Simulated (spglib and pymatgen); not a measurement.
Simulated powder pattern, Fe Kα, λ = 1.93735 Å (kinematic, ideal powder, no thermal factors, no anomalous dispersion; the 14 strongest lines at most, above 1 %, up to 2θ = 90°):

```json
[
 {"2θ (°)": "18.64", "I/Imax (%)": "1.7"},
 {"2θ (°)": "37.80", "I/Imax (%)": "24"},
 {"2θ (°)": "40.05", "I/Imax (%)": "27"},
 {"2θ (°)": "42.98", "I/Imax (%)": "100"},
 {"2θ (°)": "56.24", "I/Imax (%)": "15"},
 {"2θ (°)": "68.25", "I/Imax (%)": "17"},
 {"2θ (°)": "74.78", "I/Imax (%)": "21"},
 {"2θ (°)": "80.75", "I/Imax (%)": "2.8"},
 {"2θ (°)": "82.18", "I/Imax (%)": "22"},
 {"2θ (°)": "84.14", "I/Imax (%)": "15"},
 {"2θ (°)": "86.44", "I/Imax (%)": "3.3"}
]
```

### Question
To which candidate does the pattern belong?
A) PrY, R3m, hexagonal axes (No. 160), a = b = 3.6907 Å, c = 53.5964 Å, α = β = 90.00°, γ = 120.00°
B) In2O3, Pbca (No. 61), a = 5.5275 Å, b = 5.7045 Å, c = 15.9700 Å, α = β = γ = 90.00°
C) Y3In5, Pnma (No. 62), a = 12.7144 Å, b = 10.9728 Å, c = 6.8041 Å, α = β = γ = 90.00°
D) Y3In, P6₃/mmc (No. 194), a = b = 6.9065 Å, c = 5.6579 Å, α = β = 90.00°, γ = 120.00°

### Answer
D, Y3In, P6₃/mmc (No. 194), a = b = 6.9065 Å, c = 5.6579 Å, α = β = 90.00°, γ = 120.00°

Other candidates: PrY, DFT-relaxed, Materials Project mp-1219744; In2O3, DFT-relaxed, Materials Project mp-1194571; Y3In5, DFT-relaxed, Materials Project mp-1199503.

The structure is the DFT-relaxed one (GGA, GGA+U or r2SCAN) of Materials Project entry mp-1187884. Analysis: spglib and pymatgen, 0.01 Å.
